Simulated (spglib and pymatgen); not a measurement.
Space group I4/m (No. 87); a = b = 5.8349 Å, c = 8.4444 Å, α = β = γ = 90.00°

```tsv
atom	site	symmetry	x	y	z
Sr	4d	-4..	0.0000	0.5000	0.2500
Gd	2a	4/m..	0.0000	0.0000	0.0000
Ru	2b	4/m..	0.0000	0.0000	0.5000
O	4e	4..	0.0000	0.0000	0.2656
O	8h	m..	0.2082	0.3267	0.0000
```

Question: List the spots of the zero-order Laue zone for the beam along [110].

Answer: one of each Friedel pair, out to 0.75 1/Å (kinematic intensities, thin crystal, no double diffraction; above 0.5 % of the strongest):

| hkl | g (1/Å) | d (Å) | I (%) |
|---|---|---|---|
| 002 | 0.237 | 4.222 | 4.7 |
| 1 -1 0 | 0.242 | 4.126 | 3.4 |
| 1 -1 2 | 0.339 | 2.951 | 65 |
| 1 -1 -2 | 0.339 | 2.951 | 65 |
| 004 | 0.474 | 2.111 | 100 |
| 2 -2 0 | 0.485 | 2.063 | 79 |
| 1 -1 4 | 0.532 | 1.879 | 2.2 |
| 1 -1 -4 | 0.532 | 1.879 | 2.2 |
| 2 -2 2 | 0.540 | 1.854 | 0.8 |
| 2 -2 -2 | 0.540 | 1.854 | 0.8 |
| 2 -2 4 | 0.678 | 1.475 | 41 |
| 2 -2 -4 | 0.678 | 1.475 | 41 |
| 006 | 0.711 | 1.407 | 2.2 |
| 1 -1 6 | 0.751 | 1.332 | 15 |
| 1 -1 -6 | 0.751 | 1.332 | 15 |

Structure: Materials Project mp-1079192, relaxed with DFT. Analysis: spglib and pymatgen, 0.01 Å.
